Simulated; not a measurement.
Input for the program: U-r2SCAN/cc-pVTZ on BH3OSe (SMILES OB[SeH]), a point of a bond scan (R = 0.770 Å).

Input for the program:
```yaml
crystal:
  periodic: [false, false, false]
  atoms:
    - {symbol: B, position_ang: [-0.63772716, 0.64428711, -0.86271898]}
    - {symbol: H, position_ang: [-1.32555896, 0.17458049, -1.71068208]}
    - {symbol: O, position_ang: [-0.51682332, 1.98782025, -0.80303448]}
    - {symbol: H, position_ang: [-0.06379151, 2.25851038, -0.24179316]}
    - {symbol: Se, position_ang: [0.22537263, -0.64587293, 0.33452175]}
    - {symbol: H, position_ang: [0.93664535, 0.33491859, 1.17629622]}
basis:
  gaussian:
    orbitals: cc-pVTZ
hamiltonian:
  xc: {name: r2SCAN}
magnetization: {spin_polarized: true, initial_magnetization: 0}
```

Give the final energy of this run.

-2503.4601 hartree.

How many basis functions does it have, and what does it roughly cost on one machine?

145 functions; very roughly 10 core-seconds.
